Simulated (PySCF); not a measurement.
F₃Si, charge +1, singlet, at a GFN2-xTB geometry (a state made from the parent by changing its charge), atoms displaced at random by about 0.03 Å a coordinate. Base run: B3LYP/6-31G, gradient in PySCF.

PySCF was given this input:
```python
from pyscf import gto, scf, dft

mol = gto.M(
    atom='''
F     1.514833   -0.030037    0.066481
Si   -0.005082   -0.044281   -0.008567
F    -0.731651    1.405371    0.084183
F    -0.839193   -1.265180   -0.100375
''',
    basis='6-31g',
    charge=1,
    spin=0,
    verbose=4,
)

mf = dft.RKS(mol)
mf.xc = 'b3lyp'
mf.kernel()
g = mf.nuc_grad_method()
grad = g.kernel()
```

The coordinate followed is x of atom 4.

The base run was repeated with changes; each row names its change, and settings that it needs were set with it.

| change | dE/dx (Eh/bohr) | net force (Eh/bohr) |
|---|---|---|
| base | 0.082137 | 0.000278 |
| finite difference step (bohr) = 1e-3; conv_tol = 1e-11 | 0.082121 | - |
| finite difference step (bohr) = 0.05; conv_tol = 1e-11 | 0.082145 | - |
| conv_tol = 1e-6 | 0.082136 | 0.000278 |
| density fitting = on; auxbasis_response = off | 0.082947 | 0.000518 |
| finite difference step (bohr) = 0.01; conv_tol = 1e-11 | 0.082122 | - |
| grids.level = 0; grid_response = on | 0.080129 | 0.000000 |
| conv_tol = 1e-11 | 0.082137 | 0.000278 |
| grids.level = 1; grid_response = on | 0.081983 | 0.000000 |
| grids.level = 0; grid_response = off | 0.083216 | 0.003654 |
| finite difference step (bohr) = 0.2; conv_tol = 1e-11 | 0.082494 | - |
| density fitting = on | 0.082139 | 0.000278 |

The net force is zero for an exact gradient.
